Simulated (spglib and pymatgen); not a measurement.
Film: Cr2CoO4, Fd-3m, origin choice 1 (No. 227), a = b = c = 8.3469 Å, α = β = γ = 90.00°.

Substrate: Si, Fd-3m, origin choice 1 (No. 227), a = b = c = 5.4437 Å, α = β = γ = 90.00°; face (111).

### Question
Find a small coincidence cell for low-index faces of Cr2CoO4 on Si (111), and its misfit.

### Answer
This is not unique; one that fits is lattice matching after Zur and McGill, cells up to 250 Å², about 3 % in length and 1 % in angle, strain as put on the film; geometry alone, chemistry at the interface ignored.

```
film face  film meshes  substrate meshes  area (Å²)  side 1 (Å)  side 2 (Å)  angle (°)  strain 1 (%)  strain 2 (%)
---------  -----------  ----------------  ---------  ----------  ----------  ---------  ------------  ------------
(001)             none                 –          –           –           –          –             –             –
(110)                4                15      192.5       11.55       17.64       70.9          -2.2          -0.4
(111)                3                 7       89.8       10.18       10.18       60.0          -0.4          -0.4
(211)             none                 –          –           –           –          –             –             –
```

Si: Coordinates from mp-149 of the Materials Project (computed, not measured).

The structure is the DFT-relaxed one (GGA, GGA+U or r2SCAN) of Materials Project entry mp-20758. By spglib and pymatgen, symprec 0.01 Å.
